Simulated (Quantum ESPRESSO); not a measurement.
Field gradients of Na2LiScF6 from PBE PAW (JTH datasets; density from pw.x of a modified build of Quantum ESPRESSO, gradients reconstructed from it by a script), 30 Ha, k-mesh 5×5×5 through Γ:

```
LiNa2ScF6
1.0
    0.00000     4.01745     4.01745
    4.01745     0.00000     4.01745
    4.01745     4.01745     0.00000
Na Li Sc F
2 1 1 6
Direct
  0.25000   0.25000   0.25000
  0.75000   0.75000   0.75000
  0.50000   0.50000   0.50000
  0.00000   0.00000   0.00000
  0.25042   0.25042   0.74958
  0.74958   0.74958   0.25042
  0.74958   0.25042   0.25042
  0.25042   0.74958   0.74958
  0.25042   0.74958   0.25042
  0.74958   0.25042   0.74958
```
The geometry is a computed Materials Project entry, not a measured one. It is Na2LiScF6 in Fm-3m; whether this form has been observed was not checked. Stability against distortions was not tested. The run has no spin polarisation.

Vzz is the sum of three terms, each taken along its main axis: the smooth valence density, the ions (nucleus and frozen core) with the augmentation charges of all other spheres, and the all-electron minus smooth density in the atom's own sphere. The split hangs on the datasets.  Cores are frozen. Against all-electron runs on small test molecules, this scheme's |Vzz| missed by −6 to +4 % (−29 % in KF) on F.

| site | smooth valence density | ions and other spheres | own sphere | Vzz (a.u.) |
|---|---|---|---|---|
| F (atoms 5, 6, 7, 8, 9, 10) | -0.283 | 0.327 | ? | ? |

Question: What belongs in the gaps?

Answer: 
- F (atoms 5, 6, 7, 8, 9, 10), own sphere: 0.135
- F (atoms 5, 6, 7, 8, 9, 10), Vzz (a.u.): 0.179
